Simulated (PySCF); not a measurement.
disilene anion (H4Si2), SMILES [SiH2]=[SiH2] (connectivity only; charge and spin as stated), charge -1, multiplicity 2. Atoms are numbered in the order given.

```xyz
6

Si    -1.1595     0.1462     0.0000
Si     1.1595    -0.1462     0.0000
H     -1.6722    -0.7097    -1.1648
H     -1.6722    -0.7097     1.1648
H      1.6722     0.7097     1.1648
H      1.6722     0.7097    -1.1648
```
Charge -1, spin multiplicity 2.

Geometry optimised at PBE-D3(BJ)/def2-TZVPD. The spin state was assumed, not searched.

These are PBE0/pcH-1 in PySCF values and carry that method's errors.

Unrestricted Kohn–Sham, ⟨S²⟩ = 0.761. Hyperfine tensors hold the contact and dipolar terms, without spin-orbit corrections.

Problem. Estimate the hyperfine couplings. (An estimate is asked for; the answer gives what the named calculation found.)

Solution. 
```
nucleus     A(iso) (MHz)  A(iso) (G)  dipolar principal values (MHz)
----------  ------------  ----------  ------------------------------
29Si no. 1        -107.9       -38.5               -98.7, 45.6, 53.1
29Si no. 2        -107.9       -38.5               -98.7, 45.6, 53.1
1H no. 3            19.4         6.9                  -5.4, 1.1, 4.3
1H no. 4            19.4         6.9                  -5.4, 1.1, 4.3
1H no. 5            19.4         6.9                  -5.4, 1.1, 4.3
1H no. 6            19.4         6.9                  -5.4, 1.1, 4.3
```

Problem. And the g tensor (effective nuclear charges for spin-orbit coupling, GIAO)? (Estimate from the structure and the level; the computed values follow.)

Solution. principal values 2.0020, 2.0031, 2.0107; isotropic 2.0053.
